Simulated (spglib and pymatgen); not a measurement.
Space group Pnma (No. 62); a = 9.560 Å, b = 7.489 Å, c = 15.322 Å, α = β = γ = 90.00°

| atom | site | symmetry | x | y | z |
|---|---|---|---|---|---|
| Cs | 4c | .m. | 0.0262 | 0.7500 | 0.2110 |
| Cs | 4c | .m. | 0.1660 | 0.2500 | 0.4161 |
| Dy | 4c | .m. | 0.1797 | 0.2500 | 0.0659 |
| Cl | 4a | -1 | 0.0000 | 0.0000 | 0.0000 |
| Cl | 8d | 1 | 0.1638 | 0.0056 | 0.6191 |
| Cl | 4c | .m. | 0.2096 | 0.7500 | 0.4081 |
| Cl | 4c | .m. | 0.0182 | 0.2500 | 0.2017 |

Generate every atomic position in the conventional cell.

32 atoms, in fractional coordinates:

```
atom       x       y       z
----  ------  ------  ------
Cs    0.0262  0.7500  0.2110
Cs    0.4738  0.2500  0.7110
Cs    0.5262  0.7500  0.2890
Cs    0.9738  0.2500  0.7890
Cs    0.1660  0.2500  0.4161
Cs    0.3340  0.7500  0.9161
Cs    0.6660  0.2500  0.0839
Cs    0.8340  0.7500  0.5839
Dy    0.1797  0.2500  0.0659
Dy    0.3203  0.7500  0.5659
Dy    0.6797  0.2500  0.4341
Dy    0.8203  0.7500  0.9341
Cl    0.0000  0.0000  0.0000
Cl    0.0000  0.5000  0.0000
Cl    0.5000  0.0000  0.5000
Cl    0.5000  0.5000  0.5000
Cl    0.1638  0.0056  0.6191
Cl    0.1638  0.4944  0.6191
Cl    0.3362  0.5056  0.1191
Cl    0.3362  0.9944  0.1191
Cl    0.6638  0.0056  0.8809
Cl    0.6638  0.4944  0.8809
Cl    0.8362  0.5056  0.3809
Cl    0.8362  0.9944  0.3809
Cl    0.2096  0.7500  0.4081
Cl    0.2904  0.2500  0.9081
Cl    0.7096  0.7500  0.0919
Cl    0.7904  0.2500  0.5919
Cl    0.0182  0.2500  0.2017
Cl    0.4818  0.7500  0.7017
Cl    0.5182  0.2500  0.2983
Cl    0.9818  0.7500  0.7983
```

Structure: Materials Project mp-540695, relaxed with DFT. Analysis: spglib and pymatgen, 0.01 Å.
